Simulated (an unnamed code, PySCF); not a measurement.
Zn(Br)(GeH3) (BrGeH3Zn), SMILES [Zn]([GeH3])[Br].

The structure is a stationary point at PBE-D3(BJ)/def2-SVP.

Vertical ionisation energy (IE) and electron affinity (EA) in eV. Rows of orbital energies are one-electron estimates. Where ΔSCF, EOM or ADC give a negative EA the extra electron is unbound and the value depends on the basis.

```tsv
level	IE	EA
−ε(HOMO), −ε(LUMO), B3LYP/def2-TZVPD (PySCF)	7.95	1.39
−ε(HOMO), −ε(LUMO), PBE/def2-TZVPD (PySCF)	7.05	1.89
ΔSCF, CAM-B3LYP/def2-SVPD (unnamed code), final states of multiplicity 2 and 2	10.26	-0.27
ΔSCF, PBE/def2-SVPD (unnamed code), final states of multiplicity 2 and 2	9.85	-0.08
```

### Question
What vertical singlet–triplet gap does ΔSCF give with CAM-B3LYP/def2-SVPD (unnamed code) and with PBE/def2-SVPD (unnamed code)? (An estimate is asked for; the answer gives what the named calculation found.)

### Answer
5.39 and 4.99 eV (triplet above singlet where positive).
